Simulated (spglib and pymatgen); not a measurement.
Space group P-3m1 (No. 164); a = b = 3.560 Å, c = 40.108 Å, α = β = 90.00°, γ = 120.00°

```csv
atom,site,symmetry,x,y,z
Te,2d,3m.,0.6667,0.3333,0.0486
Te,2d,3m.,0.3333,0.6667,0.3269
Te,2d,3m.,0.3333,0.6667,0.2367
Te,2d,3m.,0.6667,0.3333,0.1392
Mo,2d,3m.,0.6667,0.3333,0.2818
W,2d,3m.,0.3333,0.6667,0.0939
```

List the spots of the zero-order Laue zone for the beam along [100].

one of each Friedel pair, out to 0.35 1/Å (kinematic intensities, thin crystal, no double diffraction; above 0.5 % of the strongest):

```json
[
 {"hkl": "001", "g (1/Å)": "0.025", "d (Å)": "40.108", "I (%)": "68"},
 {"hkl": "002", "g (1/Å)": "0.050", "d (Å)": "20.054", "I (%)": "31"},
 {"hkl": "003", "g (1/Å)": "0.075", "d (Å)": "13.369", "I (%)": "10"},
 {"hkl": "005", "g (1/Å)": "0.125", "d (Å)": "8.022", "I (%)": "87"},
 {"hkl": "006", "g (1/Å)": "0.150", "d (Å)": "6.685", "I (%)": "14"},
 {"hkl": "009", "g (1/Å)": "0.224", "d (Å)": "4.456", "I (%)": "2.3"},
 {"hkl": "0 0 10", "g (1/Å)": "0.249", "d (Å)": "4.011", "I (%)": "15"},
 {"hkl": "0 0 11", "g (1/Å)": "0.274", "d (Å)": "3.646", "I (%)": "31"},
 {"hkl": "0 0 13", "g (1/Å)": "0.324", "d (Å)": "3.085", "I (%)": "0.9"},
 {"hkl": "010", "g (1/Å)": "0.324", "d (Å)": "3.083", "I (%)": "67"},
 {"hkl": "011", "g (1/Å)": "0.325", "d (Å)": "3.074", "I (%)": "1.6"},
 {"hkl": "0 1 -1", "g (1/Å)": "0.325", "d (Å)": "3.074", "I (%)": "17"},
 {"hkl": "0 1 -2", "g (1/Å)": "0.328", "d (Å)": "3.047", "I (%)": "15"},
 {"hkl": "013", "g (1/Å)": "0.333", "d (Å)": "3.004", "I (%)": "5.9"},
 {"hkl": "015", "g (1/Å)": "0.348", "d (Å)": "2.878", "I (%)": "7.6"},
 {"hkl": "0 1 -5", "g (1/Å)": "0.348", "d (Å)": "2.878", "I (%)": "12"}
]
```

Structure: Materials Project mp-1030106, relaxed with DFT. Analysis: spglib and pymatgen, 0.01 Å.
